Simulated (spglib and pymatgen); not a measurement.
ErCuPbS3: a form to analyse

This cell was written in a non-standard basis with a shifted origin.

```cif
data_Cu2Er2Pb2S6
_chemical_formula_sum 'Cu2 Er2 Pb2 S6'
_space_group_name_H-M_alt 'P 1'
_space_group_IT_number 1
_cell_length_a 12.23509
_cell_length_b 6.82824
_cell_length_c 10.88264
_cell_angle_alpha 95.932
_cell_angle_beta 33.718
_cell_angle_gamma 123.924
loop_
_space_group_symop_operation_xyz
  'x, y, z'
loop_
_atom_site_label
_atom_site_type_symbol
_atom_site_fract_x
_atom_site_fract_y
_atom_site_fract_z
_atom_site_occupancy
Cu1 Cu 0.11129 0.73177 0.53233 1
Cu2 Cu 0.54515 0.29791 0.59847 1
Er1 Er 0.83023 0.51029 0.06212 1
Er2 Er 0.32367 0.01685 0.06868 1
Pb1 Pb 0.80674 0.98976 0.81360 1
Pb2 Pb 0.80314 0.99336 0.31720 1
S1 S 0.62602 0.58816 0.70316 1
S2 S 0.40154 0.81264 0.42764 1
S3 S 0.15164 0.69246 0.99250 1
S4 S 0.50584 0.33826 0.13830 1
S5 S 0.25658 0.21438 0.70099 1
S6 S 0.02776 0.44320 0.42981 1
```

Q: Determine the space group and list the independent atoms.

A: Orthorhombic, point group mm2, Pearson symbol oS24; the primitive cell holds 12 atoms. Sites, in one of the equivalent choices of origin:

Space group Cmc2₁ (No. 36); a = 3.9191 Å, b = 13.0821 Å, c = 10.1525 Å, α = β = γ = 90.00°

```
atom  site  symmetry       x       y       z
----  ----  --------  ------  ------  ------
Er      4a       m..  0.0000  0.0033  0.5017
Cu      4a       m..  0.0000  0.4669  0.2505
Pb      4a       m..  0.0000  0.7482  0.2738
S       4a       m..  0.0000  0.3622  0.0649
S       4a       m..  0.0000  0.3644  0.4365
S       4a       m..  0.0000  0.0729  0.2500
```

Coordinates from mp-1225628 of the Materials Project (computed, not measured). (spglib and pymatgen; tolerance 0.01 Å.)
